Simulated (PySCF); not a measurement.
Cl2F2HMoN, SMILES [Cl][Mo]([F])([F])([Cl])=[NH], multiplicity 1.

The structure is a stationary point at PBE-D3(BJ)/def2-SVP. The spin state was assumed, not searched. The structure was generated by enumeration; whether it is a known compound was not checked. The def2 effective core potentials stand for the cores of Mo; spin–orbit coupling is left out.

Two levels are set side by side: TDA-PBE/def2-SVPD (PySCF) and TDA-CAM-B3LYP/def2-SVPD (PySCF). Vertical, same geometry. The lowest singlet is HOMO→LUMO 100 % with PBE and HOMO→LUMO 99 % with the other functional; states are paired by order. Differences are taken from unrounded values.

```
quantity                              TDA-PBE
------------------------------------  -------
lowest singlet excitation (eV)           2.49
lowest triplet excitation (TDA) (eV)     2.31
```

Q: These are the TDA-PBE values. What does TDA-CAM-B3LYP give? (Estimate from the structure and the level; the computed values follow.)

A: 
```
quantity                              TDA-CAM-B3LYP  TDA-PBE minus TDA-CAM-B3LYP
------------------------------------  -------------  ---------------------------
lowest singlet excitation (eV)                 2.98                        -0.48
lowest triplet excitation (TDA) (eV)           2.86                        -0.56
```

A lower first singlet is the usual sign of a functional without exact exchange. Differences between two approximate levels are no errors against the true value.

Rough cost on one machine, each run with all the roots and properties that it gave: TDA-CAM-B3LYP against TDA-PBE about 4 times.
